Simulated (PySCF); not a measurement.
Gas-phase reaction: BH + 3 HF → BF3 + 4 H

Energies from PySCF, thermal terms from the rigid-rotor harmonic-oscillator model, ideal gas at 1 bar. The comparison is the NASA 1993 polynomial table, which mixes measured and estimated data. † marks an energy on the PBE0/def2-TZVP geometry and frequencies; other levels use their own. MP2 and CCSD(T) freeze the core. 6-31G* has spherical d functions here. Open shells (unrestricted): H (multiplicity 2); the rest are closed-shell singlets. B3LYP is the form with VWN-RPA correlation. MP2 isn't extrapolated to the basis-set limit; its ΔH°(298 K) is -73.6 kJ in def2-SVP and 36.3 kJ in def2-TZVPP. CCSD(T) isn't extrapolated to the basis-set limit; its ΔH°(298 K) is 10.9 kJ in def2-SVP and 109.5 kJ in def2-TZVPP. The harmonic model lacks anharmonicity and excited electronic states, which grow with temperature; levels with a mode under 35 cm⁻¹ are left out. The table's entry may be an old estimate for BH (not checked at source).

```tsv
level	ΔH°(298 K), kJ	minus table	ΔG°(1200 K), kJ
table	111.3	-	66.2
B3LYP/6-31G*	-71.7	-183.0	-116.9
B3LYP/def2-TZVP†	72.4	-38.9	26.1
BLYP/def2-TZVP†	71.7	-39.6	25.4
CCSD(T)/def2-SVP†	10.9	-100.4	-35.5
CCSD(T)/def2-TZVPP†	109.5	-1.8	63.1
MP2/def2-TZVPP†	36.3	-75.0	-10.0
r2SCAN/def2-TZVP†	9.6	-101.7	-36.7
```
